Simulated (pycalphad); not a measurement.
Source of the numbers: pycalphad with the COST 507 light-alloy database (1999); pressure 1 atm. The database dates from 1999; later assessments differ in places, in temperatures and in the compounds included. Diffusion is slow at the low end, where real alloys seldom reach equilibrium.

Problem. How does the equilibrium phase assembly of Cu-66.17Y (wt.%) change on cooling from 1727 °C to 227 °C?

Solution. 
```tsv
T (°C)	phases above	phases below
893.9	liquid	CUY + liquid
796.8	CUY + liquid	CUY + hcp
```
Changes were sought between steps of 50 K, so a narrower field can be missed.

Database names, with the compositions (at.%) that they take in these runs: CUY: Cu 50 Y 50.
